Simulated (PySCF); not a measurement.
Gas-phase reaction: 4 AlH₃ + 3 AlCl₂ ⇌ Al + 6 AlH₂Cl

Computed with PySCF and rigid-rotor harmonic-oscillator thermochemistry at 1 bar. † marks an energy on the PBE0/def2-TZVP geometry and frequencies; other levels use their own. CCSD(T) freezes the core. Open shells (unrestricted): AlCl₂ (multiplicity 2), Al (multiplicity 2, electronic degeneracy 6); the rest are closed-shell singlets. Spin-orbit splitting is ignored; it lowers the true energy and changes the entropy of Al. B3LYP is the form with VWN-RPA correlation. AlH₃, AlH₂Cl: computed as isolated molecules; such fragments, hydroxides, amides, oligomers or adducts are transient or little studied in the gas. CCSD(T) isn't extrapolated to the basis-set limit; its ΔH°(298 K) is -232.0 kJ in def2-SVP and -222.1 kJ in def2-TZVPP. The harmonic model lacks anharmonicity and excited electronic states, which grow with temperature; levels with a mode under 35 cm⁻¹ are left out.

ΔH° and ΔS° at 298 K: B3LYP/def2-TZVP† -201 kJ, -15 J/K; CCSD(T)/def2-SVP† -232 kJ, -15 J/K; PBE/def2-SVP -188 kJ, -17 J/K; LDA/def2-TZVP† -190 kJ, -15 J/K; ωB97M-V/def2-TZVP† -229 kJ, -15 J/K.

**Question.** With the heat capacities included, give log10 K (1 bar) at 600, 800, 1000, 1200, 1600 K from B3LYP/def2-TZVP†, CCSD(T)/def2-SVP†, PBE/def2-SVP, LDA/def2-TZVP†, ωB97M-V/def2-TZVP†.

**Answer.** 
```
T (K)  B3LYP/def2-TZVP†  CCSD(T)/def2-SVP†  PBE/def2-SVP  LDA/def2-TZVP†  ωB97M-V/def2-TZVP†
-----  ----------------  -----------------  ------------  --------------  ------------------
600                16.7               19.5          15.6            15.8                19.2
800                12.4               14.5          11.5            11.8                14.3
1000                9.9               11.5           9.1             9.3                11.4
1200                8.2                9.6           7.5             7.7                 9.4
1600                6.1                7.1           5.6             5.8                 7.0
```
